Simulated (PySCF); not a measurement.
Gas-phase reaction: 2 C₃H₆ (propylene) → C₂H₆ + C₄H₆ (butadiene)

Computed with PySCF (xtb for GFN2) and rigid-rotor harmonic-oscillator thermochemistry at 1 bar. The comparison is the NASA 1993 polynomial table, which mixes measured and estimated data. † marks an energy on the PBE0/def2-TZVP geometry and frequencies; other levels use their own. MP2 freezes the core. 6-31G* has spherical d functions here. All species are closed-shell singlets. B3LYP is the form with VWN-RPA correlation. MP2 isn't extrapolated to the basis-set limit; its ΔH°(298 K) is -15.6 kJ in def2-SVP and -14.2 kJ in def2-TZVPP. The harmonic model lacks anharmonicity and excited electronic states, which grow with temperature; levels with a mode under 35 cm⁻¹ are left out. Internal rotation in C₃H₆ (propylene), C₂H₆, C₄H₆ (butadiene) is treated as a harmonic vibration of one conformer, which makes the entropy rough.

ΔH° and ΔS° at 298 K: table -13 kJ, -25 J/K; B3LYP/6-31G* -18 kJ, -25 J/K; GFN2-xTB -10 kJ, -26 J/K; M06-2X/def2-TZVP† -11 kJ, -25 J/K; MP2/def2-TZVPP† -14 kJ, -25 J/K; PBE/def2-SVP -17 kJ, -25 J/K.

Question: With the heat capacities included, give log10 K at 600, 800, 1800, 2000, 2500 K for each.

Answer: 
```json
[
 {"T (K)": "600", "table": "-0.1", "B3LYP/6-31G*": "0.3", "GFN2-xTB": "-0.5", "M06-2X/def2-TZVP†": "-0.3", "MP2/def2-TZVPP†": "-0.1", "PBE/def2-SVP": "0.1"},
 {"T (K)": "800", "table": "-0.3", "B3LYP/6-31G*": "-0.1", "GFN2-xTB": "-0.7", "M06-2X/def2-TZVP†": "-0.6", "MP2/def2-TZVPP†": "-0.4", "PBE/def2-SVP": "-0.2"},
 {"T (K)": "1800", "table": "-0.6", "B3LYP/6-31G*": "-0.8", "GFN2-xTB": "-1.1", "M06-2X/def2-TZVP†": "-1.0", "MP2/def2-TZVPP†": "-0.9", "PBE/def2-SVP": "-0.9"},
 {"T (K)": "2000", "table": "-0.6", "B3LYP/6-31G*": "-0.9", "GFN2-xTB": "-1.1", "M06-2X/def2-TZVP†": "-1.0", "MP2/def2-TZVPP†": "-0.9", "PBE/def2-SVP": "-0.9"},
 {"T (K)": "2500", "table": "-0.5", "B3LYP/6-31G*": "-1.0", "GFN2-xTB": "-1.2", "M06-2X/def2-TZVP†": "-1.1", "MP2/def2-TZVPP†": "-1.0", "PBE/def2-SVP": "-1.0"}
]
```
Ten kJ in ΔG° is worth 0.87 decades in K at 600 K and 0.21 at 2500 K. Holding ΔH° and ΔS° at their 298 K values would give -1.0 (table), -0.9 (B3LYP/6-31G*), -1.2 (GFN2-xTB) at 2500 K.
